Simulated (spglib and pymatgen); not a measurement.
Space group I4/mmm (No. 139); a = b = 3.8494 Å, c = 9.6929 Å, α = β = γ = 90.00°

| atom | site | symmetry | x | y | z |
|---|---|---|---|---|---|
| Dy | 2a | 4/mmm | 0.0000 | 0.0000 | 0.0000 |
| Co | 4d | -4m2 | 0.0000 | 0.5000 | 0.2500 |
| Si | 4e | 4mm | 0.0000 | 0.0000 | 0.3708 |

All Si atoms are moved by 0.15 Å along [110], the rest is kept.

Q: Which space group has the crystal after this change?

A: Orthorhombic, point group mm2 (order 4, from 16), Pearson symbol oF20. Geometry alone; nothing is said of energy. Sites in one of the equivalent settings:

Space group Fmm2 (No. 42); a = 5.444 Å, b = 9.693 Å, c = 5.444 Å, α = 90.00°, β = 90.00°, γ = 90.00°

```tsv
atom	site	symmetry	x	y	z
Dy	4a	mm2	0.0000	0.0000	0.0000
Co	8b	..2	0.2500	0.2500	0.2500
Si	8c	m..	0.0000	0.3708	0.0276
```

Structure: Materials Project mp-5976, relaxed with DFT. By spglib and pymatgen, symprec 0.01 Å.
